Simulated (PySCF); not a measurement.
Gas-phase reaction: BH₂F + BF₃ ⇌ 2 BH + 2 F₂

Method: PySCF energies plus ideal-gas RRHO corrections (1 bar). † marks an energy on the PBE0/def2-TZVP geometry and frequencies; other levels use their own. MP2 and CCSD(T) freeze the core. 6-31G* has spherical d functions here. All species are closed-shell singlets. B3LYP is the form with VWN-RPA correlation. BH₂F: computed as isolated molecules; such fragments, hydroxides, amides, oligomers or adducts are transient or little studied in the gas. MP2 isn't extrapolated to the basis-set limit; its ΔH°(298 K) is 2457.7 kJ in def2-SVP and 2430.9 kJ in def2-TZVPP. CCSD(T) isn't extrapolated to the basis-set limit; its ΔH°(298 K) is 2324.4 kJ in def2-SVP and 2304.4 kJ in def2-TZVPP. The harmonic model lacks anharmonicity and excited electronic states, which grow with temperature; levels with a mode under 35 cm⁻¹ are left out.

```csv
level,"ΔE electronic, kJ","ΔH°(298 K), kJ","ΔS°(298 K), J/K","ΔG°(1000 K), kJ"
B3LYP/6-31G*,2385,2346,271,2065
B3LYP/def2-TZVP†,2375,2337,270,2058
CCSD(T)/def2-SVP†,2362,2324,270,2046
HF/6-31G*,2436,2396,271,2116
HF/def2-TZVP†,2432,2394,270,2115
M06-2X/def2-TZVP†,2445,2407,270,2128
MP2/def2-TZVPP†,2469,2431,270,2152
PBE/def2-TZVP†,2347,2309,270,2031
PBE0/def2-QZVP†,2415,2377,270,2098
PBE0/def2-SVP†,2456,2418,270,2139
```
ΔH° is lowest at PBE/def2-TZVP† and highest at MP2/def2-TZVPP†. No reference value is set beside these.
